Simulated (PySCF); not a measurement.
Gas-phase reaction: 3 C2F6 + 3 Cl2 ⇌ 4 CF4 + 2 CCl3F

Method: PySCF energies plus ideal-gas RRHO corrections (1 bar). † marks an energy on the PBE0/def2-TZVP geometry and frequencies; other levels use their own. MP2 and CCSD(T) freeze the core. 6-31G* has spherical d functions here. All species are closed-shell singlets. B3LYP is the form with VWN-RPA correlation. MP2 isn't extrapolated to the basis-set limit. CCSD(T) isn't extrapolated to the basis-set limit.

| level | ΔH°(298 K), kJ |
|---|---|
| B3LYP/def2-TZVP† | -256 |
| CCSD(T)/def2-SVP† | -337 |
| HF/6-31G* | ___ |
| HF/def2-TZVP† | ___ |
| M06-2X/def2-TZVP† | -276 |
| MP2/def2-SVP† | -393 |
| PBE/def2-SVP | ___ |
| PBE0/def2-TZVP | -290 |
| r2SCAN/def2-TZVP† | -298 |
| ωB97X-V/def2-TZVP† | ___ |

### Question
Fill in the missing entries.

### Answer

- HF/6-31G*, ΔH°(298 K), kJ: -300
- HF/def2-TZVP†, ΔH°(298 K), kJ: -274
- PBE/def2-SVP, ΔH°(298 K), kJ: -319
- ωB97X-V/def2-TZVP†, ΔH°(298 K), kJ: -282
